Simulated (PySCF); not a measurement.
C₂H₆Ge, neutral, multiplicity 1. Atoms are numbered in the order given.

```xyz
9

Ge     0.0000     0.0000     0.5217
C     -1.4876    -0.0107    -0.8357
H     -1.5733     1.0395    -1.2018
H     -1.2623    -0.6390    -1.7232
H     -2.4684    -0.2971    -0.4083
C      1.4876     0.0107    -0.8357
H      1.5733    -1.0395    -1.2018
H      1.2623     0.6390    -1.7232
H      2.4684     0.2971    -0.4083
```
Charge 0, spin multiplicity 1.

Geometry: PBE-D3(BJ)/def2-SVP.

Method: HF/def2-TZVPD (PySCF).

Mulliken values depend strongly on the basis, most of all with diffuse functions as here. Atomic charges (e):

| atom | IAO | meta-Löwdin | Mulliken |
|---|---|---|---|
| Ge1 | 0.57 | … | 0.29 |
| C2 | -0.66 | … | -0.72 |
| H3 | 0.12 | … | 0.18 |
| H4 | 0.12 | … | 0.19 |
| H5 | 0.12 | … | 0.21 |
| C6 | -0.66 | … | -0.72 |
| H7 | 0.12 | … | 0.18 |
| H8 | 0.12 | … | 0.19 |
| H9 | 0.12 | … | 0.21 |

Q: What belongs in the gaps? (The exact figures need the calculation; the answer reports its results.)

A: 
- Ge1, meta-Löwdin: 0.48
- C2, meta-Löwdin: -0.53
- H3, meta-Löwdin: 0.10
- H4, meta-Löwdin: 0.09
- H5, meta-Löwdin: 0.10
- C6, meta-Löwdin: -0.53
- H7, meta-Löwdin: 0.10
- H8, meta-Löwdin: 0.09
- H9, meta-Löwdin: 0.10
